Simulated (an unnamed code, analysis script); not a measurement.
# Energy of a turned moment in GdCu2

Wanted: the stiffness of the order of GdCu2 against turning one moment and its images, from self-consistent constrained states.

Program: the unnamed code. Level of theory: PBEsol with U = 6 eV on Gd f (ortho-atomic projectors), PAW set soft_1 (files made for PBE). Results are calculated unless marked as measured.

Report form: the programs' logs are mostly left out.

In doubt: warnings of the run leave room for a lower electronic state (step 3), so energies may not be the lowest and differences between runs may mislead.

## Step 1: Set-up

Symmetry: Imma, No. 74, orthorhombic system. The conventional cell has a = 4.303 Å, b = 6.882 Å, c = 7.273 Å, α = 90.00°, β = 90.00°, γ = 90.00°. Nearest to Gd lie 12 Cu at 2.96 to 3.13 Å. Cu has 4 Cu at 2.48 to 2.70 Å and 6 Gd at 2.96 to 3.13 Å nearest. Farther neighbours are not listed.

The cell comes from the Materials Project, a database of computed structures, and the real compound, where it exists, may take another one.

The cell of this run holds 6 atoms, 2 of them with a starting moment; values «a cell» refer to the cell of the run in question.

## Step 2: Collinear start 1: ferro ++

The order that a run ends on hangs on its start, so several orders are typed and the lowest is carried on. The program's own search can turn an unstable start over.

Contents of input.yaml:

```yaml
crystal:
  lattice:
    - [-2.151724835, 3.4411569652, 3.6366622102]
    - [2.151724835, -3.4411569652, 3.6366622102]
    - [2.151724835, 3.4411569652, -3.6366622102]
  atoms:
    - { symbol: Gd, position: [0.7066358, 0.9566358, 0.75], spin: 7.0 }
    - { symbol: Gd, position: [0.2933642, 0.0433642, 0.25], spin: 7.0 }
    - { symbol: Cu, position: [0.88900312, 0.33500907, 0.55399405] }
    - { symbol: Cu, position: [0.11099688, 0.66499093, 0.44600595] }
    - { symbol: Cu, position: [0.71898498, 0.66499093, 0.05399405] }
    - { symbol: Cu, position: [0.28101502, 0.33500907, 0.94600595] }
magnetization:
  spin_polarized: true
kpoints:
  mp_grid: { grid: [6, 6, 6] }
hamiltonian:
  xc: pbesol
  hubbard:
    projectors: ortho-atomic
    sites: [{ species: Gd, l: f, u_eff: 6.0 }]
  pseudopotentials: { kind: paw, paw: { folder: soft_1 }, xc_functional: pbe }
scf:
  occupations: { method: fermi_dirac, width: 0.05 }
  max_iter: 120
  convergence: { dr2_threshold: 1.0e-08 }
output:
  write_density: true
  write_potential: true
  elf: true
  volumetric_format: npy
```

Run with:

```sh
> dft run input.yaml --threads 4 --pin off --max-ram 11264MiB --backend cpu --events-out ev --progress --plain --runs-dir out
```

Elapsed: 27 s, on 4 threads of Arm Neoverse V1, shared host; peak memory 0.99 GiB; 1.7 min of CPU time.

It ends ferromagnetic, with 7.12 μB on the largest site.

## Step 3: Collinear start 2: antiferro +-

A self-consistent run from these starting moments shows which magnetic state they lead to.

Edit input.yaml of step 2 so:

```diff
@@ -7,3 +7,3 @@
     - { symbol: Gd, position: [0.7066358, 0.9566358, 0.75], spin: 7.0 }
-    - { symbol: Gd, position: [0.2933642, 0.0433642, 0.25], spin: 7.0 }
+    - { symbol: Gd, position: [0.2933642, 0.0433642, 0.25], spin: -7.0 }
     - { symbol: Cu, position: [0.88900312, 0.33500907, 0.55399405] }
@@ -26,6 +26 @@
   convergence: { dr2_threshold: 1.0e-08 }
-output:
-  write_density: true
-  write_potential: true
-  elf: true
-  volumetric_format: npy
```

The job ended after 43 s (4 threads; peak memory 0.96 GiB; 2.8 min of CPU time).

It ends antiferromagnetic, with 7.09 μB on the largest site.

## Step 4: Which start is lowest

```csv
typed order,atoms,final state,energy (meV/atom),largest moment (μB)
ferro ++,6,ferromagnetic,0.00,7.12
antiferro +-,6,antiferromagnetic,2.65,7.09
```

The session goes on from the lowest state with moments found, typed ferro ++.

Spin moment in the atom's sphere by atom:

```csv
atom,spin moment in the atom's sphere (μB)
Gd1,7.12
Gd2,7.12
Cu3,-0.01
Cu4,-0.01
Cu5,-0.01
Cu6,-0.01
```

Tables count atoms from 1; parts of the log count from 0.

## Step 5: Denser mesh

Levels at the Fermi energy are partly filled, so moments and energy differences can hang on the k-mesh, and the state is solved again on a denser one.

input.yaml, the sections that differ from step 3:

```yaml
crystal:
  lattice:
    - [-2.151724835, 3.4411569652, 3.6366622102]
    - [2.151724835, -3.4411569652, 3.6366622102]
    - [2.151724835, 3.4411569652, -3.6366622102]
  atoms:
    - { symbol: Gd, position: [0.7066358, 0.9566358, 0.75], spin: 7.12 }
    - { symbol: Gd, position: [0.2933642, 0.0433642, 0.25], spin: 7.12 }
    - { symbol: Cu, position: [0.88900312, 0.33500907, 0.55399405] }
    - { symbol: Cu, position: [0.11099688, 0.66499093, 0.44600595] }
    - { symbol: Cu, position: [0.71898498, 0.66499093, 0.05399405] }
    - { symbol: Cu, position: [0.28101502, 0.33500907, 0.94600595] }
kpoints:
  mp_grid: { grid: [11, 11, 11] }
basis:
  ecutwfc: 420.0
checkpoint:
  read: start
  write: ck
  compress: false
  write_wavefunctions: false
  write_every: 100000
# magnetization, hamiltonian, scf: as in step 3
```

It took 67 s on 4 threads; peak memory 2.7 GiB.

Spin moment in the atom's sphere by atom:

| atom | spin moment in the atom's sphere (μB) |
| --- | --- |
| Gd1 | 7.12 |
| Gd2 | 7.12 |
| Cu3 | -0.01 |
| Cu4 | -0.01 |
| Cu5 | -0.01 |
| Cu6 | -0.01 |

The run ends ferromagnetic, with a net moment of 14.8 μB a cell.

## Step 6: Turned states in one run

A canted state is in general not stationary, so a lock holds the direction of each moment by a field that the run finds for itself, with a floor under its size so that it cannot collapse. One batch solves all states on one mesh, so that their energies can be subtracted.

The input counts atoms from 0. Atom 1 (Gd) is the turned one, and with it all its lattice images.

The runs on spinors take the mesh 8×8×8.

input.yaml, the sections that differ from step 5:

```yaml
crystal:
  lattice:
    - [-2.151724835, 3.4411569652, 3.6366622102]
    - [2.151724835, -3.4411569652, 3.6366622102]
    - [2.151724835, 3.4411569652, -3.6366622102]
  atoms:
    - { symbol: Gd, position: [0.7066358, 0.9566358, 0.75], spin: 7.12, spin_axis: [0.0, 0.0, 1.0] }
    - { symbol: Gd, position: [0.2933642, 0.0433642, 0.25], spin: 7.12, spin_axis: [0.0, 0.0, 1.0] }
    - { symbol: Cu, position: [0.88900312, 0.33500907, 0.55399405] }
    - { symbol: Cu, position: [0.11099688, 0.66499093, 0.44600595] }
    - { symbol: Cu, position: [0.71898498, 0.66499093, 0.05399405] }
    - { symbol: Cu, position: [0.28101502, 0.33500907, 0.94600595] }
kpoints:
  mp_grid: { grid: [8, 8, 8] }
magnetization:
  noncollinear: true
magnetic_configurations:
  lock: { kind: ray, floor_fraction: 0.25 }
  seed: rotate
  angular_fan:
    site: 1
    rotation_axis: [0, 1, 0]
    angles_deg: [0, 30, 60, 90, 135, 180]
checkpoint:
  read: start
# hamiltonian, scf, basis: as in step 5
```

Run time: 1.6 h. Hardware: 4 threads; peak memory 9.9 GiB; 6.4 h of CPU time.

The batch gives an energy and a set of moments for each member that converges.

A side run below starts from the input of a single locked state, not from the batch.

## Step 7: A run with settings changed

A test of how the program answers to a changed input.

input.yaml, the sections that differ from step 6:

```yaml
crystal:
  lattice:
    - [-2.151724835, 3.4411569652, 3.6366622102]
    - [2.151724835, -3.4411569652, 3.6366622102]
    - [2.151724835, 3.4411569652, -3.6366622102]
  atoms:
    - { symbol: Gd, position: [0.7066358, 0.9566358, 0.75], spin: 7.12, spin_axis: [0.0, 0.0, 1.0] }
    - { symbol: Gd, position: [0.2933642, 0.0433642, 0.25], spin: 7.12, spin_axis: [0.500011, 0.0, 0.866019] }
    - { symbol: Cu, position: [0.88900312, 0.33500907, 0.55399405] }
    - { symbol: Cu, position: [0.11099688, 0.66499093, 0.44600595] }
    - { symbol: Cu, position: [0.71898498, 0.66499093, 0.05399405] }
    - { symbol: Cu, position: [0.28101502, 0.33500907, 0.94600595] }
scf:
  occupations: { method: fermi_dirac, width: 0.05 }
  max_iter: 100
  convergence: { dr2_threshold: 1.0e-08 }
magnetization:
  noncollinear: true
  spin_locking: { lock_directions: true }
  magnetic_field: 300
# kpoints, hamiltonian, basis: as in step 6
# magnetic_configurations: removed
# checkpoint: removed
```

The job ended after 0.03 s (4 threads; peak memory 0.033 GiB).

The run ended with an error.

The program's message: “Error: inconsistent input (magnetization.magnetic_field, magnetization.noncollinear): is one number, which names no direction under noncollinear: true — type the three Cartesian components in T, for e …”

The change that led to it: magnetization = {"magnetic_field": 300}.

## Step 8: Another try

Edit input.yaml of step 7 so:

```diff
@@ -15,3 +15,3 @@
 hamiltonian:
-  xc: pbesol
+  xc: PBE-sol
   hubbard:
@@ -22,3 +22,3 @@
   occupations: { method: fermi_dirac, width: 0.05 }
-  max_iter: 100
+  max_iter: 120
   convergence: { dr2_threshold: 1.0e-08 }
@@ -29,2 +29 @@
   spin_locking: { lock_directions: true }
-  magnetic_field: 300
```

Run time: 0.02 s. Hardware: 4 threads; peak memory 0.021 GiB.

The run ended with an error.

The program's message: “Error: YAML parse error: error: line 16 column 7: hamiltonian.xc: unknown variant `PBE-sol`, expected one of `lda`, `lda-pw`, `pw92`, `pbe`, `pbesol`, `rpbe`, `revpbe`, `blyp`, `pbe0`, `revpbe0`, `b3l …”

The change that led to it: hamiltonian.xc = "PBE-sol".

## Step 9: Energies against angle

All numbers here come from the batch. Energies are free energies plus the run's first-order correction to the targets, less the reference.

| angle (°) | energy (meV a cell) | turned moment (μB) |
| --- | --- | --- |
| 0 | 0.00 | 7.115 |
| 30 | 0.80 | 7.114 |
| 60 | 2.92 | 7.109 |
| 90 | 5.60 | 7.103 |
| 135 | 8.81 | 7.096 |
| 180 | 9.91 | 7.093 |

A fit E(θ) = A (1 − cos θ) + B sin²θ to the 5 turned states whose moment kept its size within 15 % gives A = 4.96 meV and B = 0.626 meV, with an r.m.s. miss of 0.021 meV. A > 0 favours the reference's alignment.

## Step 10: Results

```yaml
energy_at_180: 9.91 meV a cell
turned_moment: 7.12 μB at 0°, 7.09 μB at 180°
bilinear_term_a: 4.96 meV
biquadratic_term_b: 0.626 meV
```

What this shows: Every turn costs energy, 9.91 meV a cell at 180°, so the ferromagnetic reference is stable against this one rotation; no orders other than those typed and the 180° state were run. The turned moment keeps its size within 0.31 %. The biquadratic term is 13 % of the bilinear one, so a Heisenberg term alone is not enough; B > 0 favours collinear states. With two magnetic atoms a cell and E = −Σ J e·e over ordered pairs, the couplings of one atom to all images of the other sum to 2.48 meV. Spin–orbit coupling is switched off, and couplings of the turned atom to its own lattice images don't enter, since these turn with it. The mesh is coarse for a state with partly filled levels, so small values and close rankings are not settled. Energies are free energies at a smearing of 0.05 eV, and with partly filled levels differences shift, at times strongly, as the smearing goes to zero.

[Logs and program files are shortened in this print: banners, set-up blocks, solver, clock and traceback lines can be left out without a mark of their own.]

[Logs are printed without paths, hosts, clocks, repeated set-up lines and the standing remarks that a program may print on its own settings, such as how far it seeks lower states.]

[Hosts, paths, dates, database ids (printed as entryN), source tags and the programs' standing remarks are cut or masked in the printed files.]
